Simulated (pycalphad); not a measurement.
All values are pycalphad results on the COST 507 light-alloy database (1999) (1 atm), not direct measurements. The data set is of 1999 and partly superseded. Kinetics are ignored, which matters at the lower temperatures.

Molar enthalpy of Ti-0.6578Nb (wt.%) in equilibrium (SER reference):

| T (°C) | H (kJ/mol) | phases |
|---|---|---|
| 2577 | 112.07 | LIQUID |
| 2427 | 105.13 | LIQUID |
| 2277 | 98.18 | LIQUID |
| 2127 | 91.25 | LIQUID |
| 1977 | 84.31 | LIQUID |
| 1827 | 77.37 | LIQUID |
| 1752 | 73.90 | LIQUID |
| 1677 | 70.43 | LIQUID |
| 1602 | 53.38 | BCC_A2 |
| 1527 | 50.67 | BCC_A2 |
| 1377 | 45.47 | BCC_A2 |
| 1227 | 40.56 | BCC_A2 |
| 1077 | 35.88 | BCC_A2 |
| 927 | 31.38 | BCC_A2 |
| 777 | 22.38 | HCP_A3 |
| 627 | 17.49 | HCP_A3 |
| 477 | 12.81 | HCP_A3 |
| 327 | 8.34 | HCP_A3 |

Cooling from 1677 °C to 1602 °C, across the freezing range, releases 17.0 kJ/mol, or 355 J/g. The slope is 46 J/(mol K) in the liquid and 36 J/(mol K) just below the solidus, where it includes any heat of precipitation. Liquidus 1668 °C, solidus 1668 °C. Changes were sought between steps of 75 K, so a narrower field can be missed.

BCC_A2 is bcc; HCP_A3 is hcp.
